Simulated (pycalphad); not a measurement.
**Effect of Ta content in Al-Ta**

CALPHAD calculation (pycalphad, COST 507 light-alloy database (1999)), 1 atm. The data set is of 1999 and partly superseded. Phase fractions are per mole of atoms.

```json
[
 {"alloy": "Al-18.85Ta (at.%)", "liquidus (°C)": "1611", "first solid": "AL3M_D022", "solidus (°C)": "661", "phases at 727 °C": "AL3M_D022 0.75, LIQUID 0.25"},
 {"alloy": "Al-56.55Ta (at.%)", "liquidus (°C)": "[?]", "first solid": "[?]", "solidus (°C)": "[?]", "phases at 727 °C": "[?]"},
 {"alloy": "Al-75.4Ta (at.%)", "liquidus (°C)": "2469", "first solid": "BCC_A2", "solidus (°C)": "1997", "phases at 727 °C": "SIGMA 0.92, BCC_A2 0.08"}
]
```

### Question
What belongs in the gaps?

### Answer

- Al-56.55Ta (at.%), liquidus (°C): 1856
- Al-56.55Ta (at.%), first solid: SIGMA
- Al-56.55Ta (at.%), solidus (°C): 1547
- Al-56.55Ta (at.%), phases at 727 °C: SIGMA 0.86, AL3TA2_L 0.14

Database names, with the compositions (at.%) that they take in these runs: AL3M_D022: Al 75 Ta 25; SIGMA: Ta 57-73 Al 27-43; AL3TA2_L: Al 60 Ta 40. BCC_A2 is bcc.
